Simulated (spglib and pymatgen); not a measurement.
An unreduced description of a crystal follows.

```
CELL_PARAMETERS angstrom
      6.75569     3.30737    -3.07033
     -1.37351     6.13548     3.58700
      3.70280    -0.33549     1.99171
ATOMIC_POSITIONS crystal
  Ge 0.08890 0.99174 0.37767
  Ge 0.19380 0.49174 0.77277
  Ge 0.58890 0.66874 0.87767
  Ge 0.69380 0.16874 0.27277
  Ni 0.58257 0.49902 0.38400
  Ni 0.70013 0.99902 0.76644
  Ni 0.08257 0.16146 0.88400
  Ni 0.20013 0.66146 0.26644
  Tb 0.88281 0.78786 0.08376
  Tb 0.39989 0.28786 0.06668
  Tb 0.38281 0.87262 0.58376
  Tb 0.89989 0.37262 0.56668
```

Reduce this cell to its standard setting and name the space group.

Orthorhombic, point group mmm, Pearson symbol oP12; the primitive cell holds 12 atoms. Sites, in one of the equivalent choices of origin:

Space group Pnma (No. 62); a = 6.9437 Å, b = 4.2178 Å, c = 7.2386 Å, α = 90.00°, β = 90.00°, γ = 90.00°

```json
[
 {"atom": "Tb", "site": "4c", "symmetry": ".m.", "x": "0.4915", "y": "0.2500", "z": "0.2076"},
 {"atom": "Ni", "site": "4c", "symmetry": ".m.", "x": "0.1912", "y": "0.2500", "z": "0.9188"},
 {"atom": "Ge", "site": "4c", "symmetry": ".m.", "x": "0.1976", "y": "0.7500", "z": "0.0885"}
]
```

The structure is the DFT-relaxed one (GGA, GGA+U or r2SCAN) of Materials Project entry mp-21424. Worked out with spglib and pymatgen to 0.01 Å.
